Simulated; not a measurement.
A user runs the unnamed code on SrBr₂ (P1, 6 atoms in the cell) and asks whether the run is sound. The aim is a self-consistent single point with DFT, PBEsol, plane waves, default PAW files made with PBE.

Cell that was meant: a = 8.4369 Å, b = 8.4369 Å, c = 8.4369 Å, α = 139.43°, β = 139.43°, γ = 58.73°.

Part of the input:

```yaml
  occupations:
    method: gaussian
    width: 0.1 eV
  max_iter: 40
  convergence:
    dr2_threshold: 1.0e-22 eV
output:
  forces: true
  eigenvalues: true
```

Output, abridged:

```
WARN basis.ecutwfc = 420 eV, the default
WARN dft: RAYON_NUM_THREADS=1 ignored (pool sized by the plan → 1); use --threads N
   [... lines left out ...]
PAW frozen core: Br, regenerated for the run's functional, and the local potential with it
Initial density: superposition of atomic densities (neutral atoms: chi_scale 0, normalization atom), corrected by the library's trained network
Initial wavefunctions: pseudopotential atomic-orbital guess
Eigensolver: davidson
Functional: x = pbesol(κ = 0.804, μ = 0.12345679012345678), c = pbesol(β = 0.046)
SCF iter   1: F=—  HF=-17942.811184 eV  |F-HF|=—  |Δ(HF+E_count)|=         —  Δρ=1.43e-3  dr2=7.01e-3  ethr=1.77e-3  ⟨swp⟩=11.4  Hψ=3703  notcnv=0
all-band conjugate gradients solve this SCF's bands
preconditioner: auto → Resta (q_TF=auto, 2.070 Å⁻¹)
SCF iter   2: F=—  HF=-17942.813483 eV  |F-HF|=—  |Δ(HF+E_count)|=   2.30e-3  Δρ=7.46e-4  dr2=1.72e-3  ethr=1.46e-5  ⟨swp⟩=3.1  Hψ=1232  notcnv=0  defer=3
   [... lines left out ...]
SCF iter  17: F=—  HF=-17942.813751 eV  |F-HF|=—  |Δ(HF+E_count)|=  7.28e-12  Δρ=1.13e-12  dr2=5.20e-21  ethr=9.19e-19 (applied; sched 1.00e-12)  ⟨swp⟩=1.0  Hψ=540  notcnv=0  defer=30
SCF iter  18: F=—  HF=-17942.813751 eV  |F-HF|=—  |Δ(HF+E_count)|=  1.09e-11  Δρ=2.66e-13  dr2=4.13e-22  ethr=9.19e-19 (applied; sched 1.00e-12)  ⟨swp⟩=1.0  Hψ=540  notcnv=0  defer=30
SCF iter  19: F=-17942.813751 eV  HF=-17942.813751 eV  |F-HF|=3.64e-12  |Δ(HF+E_count)|=    0.00e0  Δρ=8.34e-14  dr2=3.15e-23  ethr=1.00e-12  ⟨swp⟩=8.8  Hψ=1241  notcnv=0
SCF 1 converged in 19 iterations: F = -17942.813751 eV  dr2 = 3.15e-23
Free energy (F): -17942.813751 eV
Internal energy: -17942.813751 eV  (E = F + TS)
E sigma→0 (E₀):  -17942.813751 eV
Fermi energy:    3.002127 eV
--- Forces (eV/Å), atoms counted from 1 ---
  atom   1  Sr     0.04480560     0.13637550     0.03895175
  atom   2  Sr     0.14147568    -0.06011656    -0.21141415
  atom   3  Br    -0.09155284    -0.01519456    -0.02150963
  atom   4  Br     0.00285520    -0.18159539     0.06150551
  atom   5  Br    -0.10082174    -0.00468848     0.08366847
  atom   6  Br     0.00323810     0.12521947     0.04879805
--- Stress (GPa, compression-positive) ---
        0.648560      -0.010446      -0.111955
       -0.010446       0.357946      -0.001247
       -0.111955      -0.001247       0.000922
  P = ⅓ Tr σ = 0.3358 GPa (3.358 kbar)
  The stress holds the Pulay correction. Without it, at fixed plane waves, as pw.x and ABINIT print it: P = 0.3268 GPa
```

**Question.** Can these results be used? Check the input.

**Answer.** The results can be used. The input holds a threshold far tighter than needed, beside a limit on iterations, which can do harm: each further decade of the residual costs iterations, and near the noise of double precision and of the grids the loop may never get there. Here it did none. The run converged in 19 iterations, and against the sound input the free energy stays essentially unchanged (within 1 meV/atom), the pressure stays at 0.34 GPa, the largest force stays at 0.261 eV/Å and the gap on the mesh stays at 4.704 eV. It cost iterations: the sound input took 6.

The sound input it was made from differs as follows (other fixes are possible):
```diff
-  max_iter: 40
-  convergence:
-    dr2_threshold: 1.0e-22 eV
```

With that input, the run converged in 6 iterations: free energy E − TS (on the zero of these files) -17942.8138 eV; top of the valence band (on the code's own zero) 0.65 eV; gap on the k-point mesh 4.70 eV; pressure 0.34 GPa; largest force (vector length) 0.261 eV/Å (DFT, PBEsol, plane waves, default PAW files made with PBE).

On the sound input: the starting cell was generated: these elements placed on a structure prototype, without a prior relaxation; it need not be a known phase or ordering of this composition. Its atoms were displaced at random. The unnamed code's pressure includes its estimate of the finite-basis (Pulay) stress.

Keys are those of the unnamed code.
